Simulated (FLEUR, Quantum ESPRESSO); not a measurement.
A FLEUR input for a self-consistent single point of KCl (P1, 2 atoms in the cell) (DFT, PBE, all-electron FLAPW (FLEUR), scalar-relativistic valence):

Input of the input generator:

```
KCl crystal
&input film=f /
-0.0000000000 5.9372738192 5.9372738192
5.9372738192 -0.0000000000 5.9372738192
5.9372738192 5.9372738192 -0.0000000000
1.0
1.0 1.0 1.0

2
19 -0.0009270000 -0.0003860000 -0.0002600000
17 0.5009270000 0.5003860000 0.5002600000

&comp jspins=1 /
&kpt div1=5 div2=5 div3=5 /
&end /
```

```xml
<?xml version="1.0" encoding="UTF-8" standalone="no"?>
<fleurInput fleurInputVersion="0.39">
   <comment>
      KCl crystal                                                                                         
   </comment>
   <calculationSetup>
      <cutoffs Kmax="3.8" Gmax="11.4" GmaxXC="11.4" numbands="0"/>
      <scfLoop itmax="80" minDistance="0.00001" maxIterBroyd="15" imix="Anderson" alpha="0.05" precondParam="0.0" spinf="2.0"/>
      <coreElectrons ctail="T" frcor="F" kcrel="0" coretail_lmax="0"/>
      <xcFunctional name="pbe" relativisticCorrections="F"/>
      <magnetism jspins="1"/>
      <soc l_soc="F" theta="0.0" phi="0.0" spav="F"/>
      <expertModes spex="0" secvar="F"/>
      <geometryOptimization l_f="T" forcealpha="1.0" forcemix="BFGS" epsdisp="0.00001" epsforce="0.00001"/>
      <ldaU l_linMix="F" mixParam="0.05" spinf="1.0"/>
   </calculationSetup>
   <cell>
      <bzIntegration valenceElectrons="16.0" mode="hist" fermiSmearingEnergy="0.0001">
         <kPointListSelection listName="default-1"/>
         <!-- k-points included here -->
         <xi:include xmlns:xi="http://www.w3.org/2001/XInclude" href="kpts.xml"> </xi:include>
      </bzIntegration>
      <!-- symmetry operations included here -->
      <xi:include xmlns:xi="http://www.w3.org/2001/XInclude" href="sym.xml"> </xi:include>
      <bulkLattice scale="1.0">
         <bravaisMatrix>
            <row-1>    0.0000000000000000     5.9372738191999996     5.9372738191999996</row-1>
            <row-2>    5.9372738191999996     0.0000000000000000     5.9372738191999996</row-2>
            <row-3>    5.9372738191999996     5.9372738191999996     0.0000000000000000</row-3>
         </bravaisMatrix>
      </bulkLattice>
   </cell>
   <atomSpecies>
      <species name="Potassium (K)" element="K" atomicNumber="19">
         <mtSphere radius="2.63" gridPoints="925" logIncrement="0.013"/>
         <atomicCutoffs lmax="10" lnonsphr="8"/>
         <electronConfig flipSpins="F">
            <coreConfig>(1s1/2) (2s1/2) (2p1/2) (2p3/2)</coreConfig>
            <valenceConfig>(3s1/2) (3p1/2) (3p3/2) (4s1/2)</valenceConfig>
            <stateOccupation state="(4s1/2)" spinUp="0.5" spinDown="0.5"/>
         </electronConfig>
         <energyParameters s="4" p="4" d="3" f="4"/>
         <lo type="SCLO" l="0" n="3" eDeriv="0"/>
         <lo type="SCLO" l="1" n="3" eDeriv="0"/>
      </species>
      <species name="Chlorine (Cl)" element="Cl" atomicNumber="17">
         <mtSphere radius="2.63" gridPoints="925" logIncrement="0.013"/>
         <atomicCutoffs lmax="10" lnonsphr="8"/>
         <electronConfig flipSpins="F">
            <coreConfig>(1s1/2) (2s1/2) (2p1/2) (2p3/2)</coreConfig>
            <valenceConfig>(3s1/2) (3p1/2) (3p3/2)</valenceConfig>
            <stateOccupation state="(3p1/2)" spinUp="0.8333333333333" spinDown="0.8333333333333"/>
            <stateOccupation state="(3p3/2)" spinUp="1.6666666666667" spinDown="1.6666666666667"/>
         </electronConfig>
         <energyParameters s="3" p="3" d="3" f="4"/>
      </species>
   </atomSpecies>
   <atomGroups>
      <atomGroup species="Potassium (K)">
         <relPos label="                   1">-.0009270000 -.0003860000 -.0002600000</relPos>
         <force calculate="T" relaxXYZ="TTT"/>
      </atomGroup>
      <atomGroup species="Chlorine (Cl)">
         <relPos label="                   2">-.4990730000 -.4996140000 -.4997400000</relPos>
         <force calculate="T" relaxXYZ="TTT"/>
      </atomGroup>
   </atomGroups>
   <output dos="F" band="F" slice="F">
      <checks vchk="F" cdinf="F"/>
      <bandDOS minEnergy="-.5*Htr" maxEnergy="0.5*Htr" sigma="0.015" storeEVData="T"/>
      <vacuumDOS vacdos="F" integ="F" star="F" nstars="0" locx1="0.0" locy1="0.0" locx2="0.0" locy2="0.0" nstm="0" tworkf="0.0"/>
      <unfoldingBand unfoldBand="F" supercellX="1" supercellY="1" supercellZ="1"/>
      <plotting iplot="0" polar="F">
         <plot TwoD="T" vec1="  1.0  0.0  0.0" vec2="  0.0  1.0  0.0" vec3="  0.0  0.0  1.0" zero="  0.0  0.0  0.0" file="plot"/>
      </plotting>
      <chargeDensitySlicing numkpt="0" minEigenval="0.0" maxEigenval="0.0" nnne="0" pallst="F"/>
      <specialOutput eonly="F"/>
      <magneticCircularDichroism mcd="F" energyLo="-10.0" energyUp="0.0"/>
   </output>
  <!-- We include the file relax.xml here to enable relaxations (see documentation) -->
  <xi:include xmlns:xi="http://www.w3.org/2001/XInclude" href="relax.xml"> <xi:fallback/> </xi:include>
</fleurInput>
```

Give the Quantum ESPRESSO input for the same structure, mesh, smearing and functional.

This is the input that was run; spellings and numerical settings could be chosen otherwise.

```fortran
&control
 calculation = 'scf'
 outdir = './tmp/'
 pseudo_dir = './'
 tprnfor = .true.
 tstress = .true.
/
&system
 ibrav = 0
 nat = 2
 ntyp = 2
 ecutwfc = 75
 occupations = 'fixed'
 nbnd = 14
/
&electrons
 conv_thr = 1.0d-10
 mixing_beta = 0.3
/
ATOMIC_SPECIES
K     39.0983  K.upf
Cl    35.4500  Cl.upf
CELL_PARAMETERS angstrom
   0.000000000     3.141870000     3.141870000
   3.141870000     0.000000000     3.141870000
   3.141870000     3.141870000     0.000000000
ATOMIC_POSITIONS crystal
K    -0.000927000   -0.000386000   -0.000260000
Cl    0.500927000    0.500386000    0.500260000
K_POINTS automatic
5 5 5  0 0 0
```

Basis settings and potentials, where a program has them, do not carry over. This input uses DFT, PBE, plane waves, PseudoDojo standard norm-conserving (PBE) pseudopotentials. Both were run: gap on the mesh 5.340 eV in FLEUR and 5.205 in Quantum ESPRESSO.

On Quantum ESPRESSO: the starting cell comes from a database of computed structures (which also holds hypothetical and non-ambient phases and stackings), without a prior relaxation at this level. Its atoms were displaced at random from the sites of space group no. 225.

On FLEUR: the starting cell comes from a database of computed structures (which also holds hypothetical and non-ambient phases and stackings), without a prior relaxation at this level. Its atoms were displaced at random from the sites of space group no. 225. Values depend on the basis (sphere radii, cutoffs, local orbitals), which need not be converged.
